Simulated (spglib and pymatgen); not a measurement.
```cif
data_H64Mg24V4
_chemical_formula_sum 'Mg24 V4 H64'
_space_group_name_H-M_alt 'Fm-3m'
_space_group_IT_number 225
_space_group_name_Hall '-F 4 2 3'
_cell_length_a 9.39358
_cell_length_b 9.39358
_cell_length_c 9.39358
_cell_angle_alpha 90.000
_cell_angle_beta 90.000
_cell_angle_gamma 90.000
loop_
_atom_site_label
_atom_site_type_symbol
_atom_site_symmetry_multiplicity
_atom_site_Wyckoff_symbol
_atom_site_fract_x
_atom_site_fract_y
_atom_site_fract_z
_atom_site_occupancy
Mg1 Mg 24 d 0.00000 0.25000 0.25000 1
V1 V 4 a 0.00000 0.00000 0.00000 1
H1 H 32 f 0.10936 0.10936 0.10936 1
H2 H 32 f 0.35591 0.35591 0.35591 1
```

Q: Do the factor-group analysis of the Γ-point phonons.

A: Point group m-3m, 23 atoms in the primitive cell, 69 modes. Γ = 2A1g + 2Eg + 2T1g + 4T2g + 3A2u + 3Eu + 8T1u + 4T2u. Acoustic: T1u. IR active: 7T1u. Raman active: 2A1g + 2Eg + 4T2g. Silent: 2T1g + 3A2u + 3Eu + 4T2u. (Labels as in phonopy's character tables, standard setting.)

Coordinates from mp-1191096 of the Materials Project (computed, not measured). By spglib and pymatgen, symprec 0.01 Å.
